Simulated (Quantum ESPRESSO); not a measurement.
**A series of runs on a (110) slab of CsBr (cut from a parent of space group no. 221; 4 atoms in the cell)**

```
CsBr
1.0
    6.15405     0.00000     0.00000
    0.00000     4.35157     0.00000
    0.00000     0.00000    17.05870
Cs Br
2 2
Direct
  0.92857   0.00000   0.41035
  0.42857   0.00000   0.58965
  0.42857   0.50000   0.41035
  0.92857   0.50000   0.58965
```

Base run A: Quantum ESPRESSO with LDA (PW92), PseudoDojo standard norm-conserving (LDA) pseudopotentials, self-consistent single point.

Its settings: ecutwfc = 50 Ry; occupations = smearing; smearing = methfessel-paxton; degauss = 0.019992 Ry; mixing_mode = local-TF; potentials = {Cs: Cs.upf, Br: Br.upf}; K_POINTS = automatic 3 4 1 0 0 0; conv_thr = 1e-10 Ry; mixing_beta = 0.3.

The starting cell comes from a database of computed structures (which also holds hypothetical and non-ambient phases and stackings), without a prior relaxation at this level. The slab is cut from that crystal, and its faces are unrelaxed. Its lattice was rescaled in the plane by a random factor within 2.5 % of one. Spin polarisation is off, though cut faces can carry moments; a gap of a slab can lie between surface states.

ΔF is the free energy per atom less that of run A. 

| run | change | ΔF (meV/atom) | largest force (eV/Å) | gap on the mesh (eV) | iterations |
|---|---|---|---|---|---|
| A | base | 0.00 | 0.274 | 3.650 | 16 |
| B | diagonalization: default → cg | 0.00 | 0.274 | 3.650 | 19 |
| C | diagonalization: default → paro | 0.00 | 0.274 | 3.650 | 15 |
| D | diagonalization: default → rmm-davidson | 0.00 | 0.274 | 3.650 | 18 |
| E | diagonalization: default → rmm-paro | 0.00 | 0.274 | 3.650 | 20 |
| F | diago_david_ndim: default → 3 | 0.00 | 0.274 | 3.650 | 16 |
| G | diago_david_ndim: default → 4 | 0.00 | 0.274 | 3.650 | 16 |
| H | diago_full_acc: default → true | 0.00 | 0.274 | 3.650 | 16 |

Runs B, C, D, E, F, G, H gave the same state as A (within 1 meV/atom). The fewest iterations to that state were 15 (C); the most were 20.
